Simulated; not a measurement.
A thermal frame of LiF (rock salt), cell Li32F32, started from the crystal [in the run: it stayed crystalline; mean temperature 283 K (target 300 K); density 2.56 g/cm³, volume +3 % from the start crystal's; mean pressure -0.4 GPa against a target of 0], from MD with PBEsol at 300 K. DFT level: PBEsol (plane waves, PAW).

```yaml
plane_wave_cutoff: 420 eV
k-points: Γ only
Fermi-Dirac width: 0.026 eV
spin: not polarised; no spin-orbit coupling
```

A check of the k-sampling: on the last frame of the same run a denser mesh moved the PBEsol forces by 0.004 eV/Å rms, the static pressure by -0.18 GPa and the free energy by -3 meV/atom.

```yaml
crystal:
  lattice:
    - [8.14047, 0.00000, 0.00000]
    - [0.00000, 8.14047, 0.00000]
    - [0.00000, 0.00000, 8.14047]
  atoms:
    - { symbol: Li, position: [0.93286, 0.99665, 0.94709] }
    - { symbol: F, position: [0.18454, 0.99850, 0.95800] }
    - { symbol: Li, position: [0.94430, 0.23922, 0.24161] }
    - { symbol: F, position: [0.19547, 0.23923, 0.20889] }
    - { symbol: Li, position: [0.19373, 0.98834, 0.19763] }
    - { symbol: F, position: [0.93107, 0.01757, 0.24284] }
    - { symbol: Li, position: [0.21360, 0.24254, 0.96093] }
    - { symbol: F, position: [0.92555, 0.24927, 0.98261] }
    - { symbol: Li, position: [0.95440, 0.99928, 0.47472] }
    - { symbol: F, position: [0.19275, 0.98540, 0.48685] }
    - { symbol: Li, position: [0.95309, 0.27023, 0.72940] }
    - { symbol: F, position: [0.20021, 0.26016, 0.72904] }
    - { symbol: Li, position: [0.18892, 0.00922, 0.71539] }
    - { symbol: F, position: [0.95072, 0.02629, 0.71128] }
    - { symbol: Li, position: [0.19017, 0.25199, 0.48956] }
    - { symbol: F, position: [0.95217, 0.25645, 0.47584] }
    - { symbol: Li, position: [0.92937, 0.48363, 0.96476] }
    - { symbol: F, position: [0.20190, 0.48929, 0.96823] }
    - { symbol: Li, position: [0.92991, 0.74213, 0.19777] }
    - { symbol: F, position: [0.20890, 0.75252, 0.19843] }
    - { symbol: Li, position: [0.19032, 0.50428, 0.21175] }
    - { symbol: F, position: [0.96004, 0.50790, 0.21841] }
    - { symbol: Li, position: [0.19061, 0.75066, 0.97022] }
    - { symbol: F, position: [0.92021, 0.75167, 0.96421] }
    - { symbol: Li, position: [0.96480, 0.49898, 0.45660] }
    - { symbol: F, position: [0.20996, 0.48580, 0.48400] }
    - { symbol: Li, position: [0.94111, 0.74663, 0.72287] }
    - { symbol: F, position: [0.21071, 0.73418, 0.71993] }
    - { symbol: Li, position: [0.21155, 0.50036, 0.71784] }
    - { symbol: F, position: [0.93974, 0.50246, 0.72446] }
    - { symbol: Li, position: [0.20036, 0.74628, 0.45468] }
    - { symbol: F, position: [0.94611, 0.75140, 0.47013] }
    - { symbol: Li, position: [0.45508, 0.00623, 0.97730] }
    - { symbol: F, position: [0.68338, 0.98868, 0.96412] }
    - { symbol: Li, position: [0.43553, 0.26160, 0.23130] }
    - { symbol: F, position: [0.68982, 0.24425, 0.23158] }
    - { symbol: Li, position: [0.69930, 0.00770, 0.21237] }
    - { symbol: F, position: [0.42627, 0.00111, 0.21381] }
    - { symbol: Li, position: [0.69611, 0.25192, 0.97955] }
    - { symbol: F, position: [0.45953, 0.24949, 0.96512] }
    - { symbol: Li, position: [0.43630, 0.98861, 0.44980] }
    - { symbol: F, position: [0.66711, 0.99440, 0.45291] }
    - { symbol: Li, position: [0.44253, 0.23436, 0.73020] }
    - { symbol: F, position: [0.70541, 0.25275, 0.72272] }
    - { symbol: Li, position: [0.68731, 0.03266, 0.69193] }
    - { symbol: F, position: [0.45074, 0.99789, 0.72056] }
    - { symbol: Li, position: [0.70415, 0.27052, 0.45060] }
    - { symbol: F, position: [0.43508, 0.25213, 0.45920] }
    - { symbol: Li, position: [0.43472, 0.50369, 0.95790] }
    - { symbol: F, position: [0.68243, 0.51974, 0.97042] }
    - { symbol: Li, position: [0.45125, 0.73570, 0.20827] }
    - { symbol: F, position: [0.70849, 0.76331, 0.23117] }
    - { symbol: Li, position: [0.66712, 0.50481, 0.20901] }
    - { symbol: F, position: [0.44117, 0.49890, 0.21499] }
    - { symbol: Li, position: [0.66305, 0.74096, 0.95444] }
    - { symbol: F, position: [0.44530, 0.75837, 0.96490] }
    - { symbol: Li, position: [0.45427, 0.49462, 0.47028] }
    - { symbol: F, position: [0.68360, 0.50431, 0.46974] }
    - { symbol: Li, position: [0.47072, 0.75620, 0.69332] }
    - { symbol: F, position: [0.70175, 0.74922, 0.71783] }
    - { symbol: Li, position: [0.71125, 0.51634, 0.69913] }
    - { symbol: F, position: [0.45126, 0.49493, 0.72363] }
    - { symbol: Li, position: [0.68275, 0.76338, 0.45699] }
    - { symbol: F, position: [0.45152, 0.73776, 0.45274] }
```

Forces from the machine-learned potential CHGNet 0.3.0 on some atoms (eV/Å):

| atom | Fx Fy Fz |
|---|---|
| Li1 | -0.125 0.115 0.186 |
| Li9 | -0.124 -0.139 -0.059 |
| Li15 | 0.283 -0.191 -0.336 |
| Li17 | 0.150 0.297 0.171 |
| F22 | -0.342 -0.200 0.041 |
| Li23 | 0.174 -0.071 -0.529 |
| F28 | -0.335 0.354 -0.031 |
| Li31 | -0.100 -0.016 0.306 |
| F32 | 0.199 -0.178 0.049 |
| Li37 | -0.172 -0.232 0.058 |
| F40 | -0.252 0.000 0.212 |
| Li41 | -0.121 0.270 0.101 |
| F42 | 0.414 0.394 0.556 |
| Li43 | 0.274 0.360 -0.305 |
| F52 | -0.654 -0.505 -0.537 |
| F56 | -0.400 -0.245 0.153 |

**Question.** Give the DFT forces on the same atoms (eV/Å), the static pressure (no kinetic part), the Kohn-Sham gap at the supercell's Γ point.

**Answer.** 
| atom | Fx Fy Fz |
|---|---|
| Li1 | -0.156 0.165 0.149 |
| Li9 | -0.049 -0.194 -0.101 |
| Li15 | 0.379 -0.112 -0.381 |
| Li17 | 0.168 0.336 0.193 |
| F22 | -0.309 -0.182 0.113 |
| Li23 | 0.289 -0.060 -0.589 |
| F28 | -0.463 0.349 -0.017 |
| Li31 | -0.115 0.048 0.436 |
| F32 | 0.254 -0.205 0.067 |
| Li37 | -0.138 -0.276 0.154 |
| F40 | -0.369 -0.073 0.201 |
| Li41 | -0.065 0.362 0.049 |
| F42 | 0.476 0.360 0.680 |
| Li43 | 0.331 0.455 -0.307 |
| F52 | -0.771 -0.618 -0.581 |
| F56 | -0.336 -0.339 0.265 |
* **static pressure (no kinetic part)**: -0.73 GPa
* **Kohn-Sham gap at the supercell's Γ point**: 8.19 eV
